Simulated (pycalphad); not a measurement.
Source of the numbers: pycalphad with the COST 507 light-alloy database (1999); pressure 1 atm. The database dates from 1999; later assessments differ in places, in temperatures and in the compounds included. Phase fractions are per mole of atoms. Diffusion is slow at the low end, where real alloys seldom reach equilibrium.

Task: Give the equilibrium state of Cr-3.43Cu (at.%) at 352 °C.

Result: bcc, fraction 0.966, with <0.01 Cu at.%; fcc, fraction 0.034, with >99.99 Cu at.%.

Task: Give the equilibrium state of Cr-3.43Cu (at.%) at 1702 °C.

Result: bcc, fraction 0.831, with <0.01 Cu at.%; liquid, fraction 0.169, with 20.3 Cu at.%.
